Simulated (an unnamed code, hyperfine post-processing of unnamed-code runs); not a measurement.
# Reading the 7Li spectrum of Li2MnPCO7

Calculated values: DFT, PBEsol+U, plane-wave PAW, default files (PAW set soft_2), collinear spin, scalar-relativistic (unnamed code), contact and point-dipole shifts scaled to 320 K with Θ = 0 K (a pure Curie law); spin-only moments, above the ordering temperature.

```
Mn P O C Li
1.0
     5.17739    0.00000    0.00000
     0.00000    6.29572    0.00000
    -0.33845    0.00000    8.57445
Mn P O C Li
2 2 14 2 4
Direct
  0.72775 0.75000 0.35314
  0.27225 0.25000 0.64686
  0.79130 0.25000 0.43372
  0.20870 0.75000 0.56628
  0.30403 0.94416 0.66248
  0.30403 0.55584 0.66248
  0.69597 0.44416 0.33752
  0.69597 0.05584 0.33752
  0.76308 0.75000 0.91133
  0.23692 0.25000 0.08867
  0.09435 0.25000 0.44703
  0.90565 0.75000 0.55297
  0.31235 0.75000 0.40054
  0.68765 0.25000 0.59946
  0.56800 0.75000 0.14028
  0.43200 0.25000 0.85972
  0.99243 0.75000 0.14190
  0.00757 0.25000 0.85810
  0.78090 0.75000 0.05821
  0.21910 0.25000 0.94179
  0.28576 0.51923 0.21280
  0.71424 0.48077 0.78720
  0.71424 0.01923 0.78720
  0.28576 0.98077 0.21280
```

7Li MAS at 4.7 T (77.8 MHz), 40 kHz, 320 K; contact and dipolar shift alone, no orbital or quadrupolar part; lines under 1.5 % of the strongest are left out. Lines of the NMR spectrum (strongest = 100):

```
position (ppm)  intensity
        -966.1        2.5
        -451.8         20
          62.5        100
         576.8         16
        1091.1        4.2
```

**Question.** Which lines are isotropic ones rather than spinning sidebands, and which Li atoms give them?

Sidebands are spaced by 514 ppm (the spinning rate over the resonance of 77.8 MHz). An isotropic line need not be the tallest: it is the area-weighted centre of its own family of sidebands, and the one that stays put when the rate is changed. Isotropic shifts: 63 ppm for atom 21 and the 3 atoms equivalent to it (2 Mn through links of 84 to 90° (3) and 102° (1)), reduced anisotropy 751 ppm.

Wall times in the study that this comes from, which may hold more runs than are used here (unnamed code, Li2MnPCO7, 24 atoms, cutoff 420 eV), all on 8 threads of Arm Neoverse V1, shared host:

| run | level | k-mesh | runs | wall time |
| --- | --- | --- | --- | --- |
| relaxation of atoms and fields at the nuclei | PBEsol+U, spin-polarised | 4×4×3 | 1 | 83 s |
| SCF and fields at the nuclei | PBEsol+U, spin-polarised | 5×4×3 | 3 | 32 to 40 s each |
| SCF and fields at the nuclei | LDA+U, spin-polarised | 5×4×3 | 1 | 24 s |
| SCF and fields at the nuclei (altered settings) | PBEsol+U, spin-polarised | 2×1×1 | 1 | 3.7 s |

[Logs are printed without paths, hosts, clocks, repeated set-up lines and the standing remarks that a program may print on its own settings, such as how far it seeks lower states.]

[Hosts, paths, dates, database ids (printed as entryN), source tags and the programs' standing remarks are cut or masked in the printed files.]
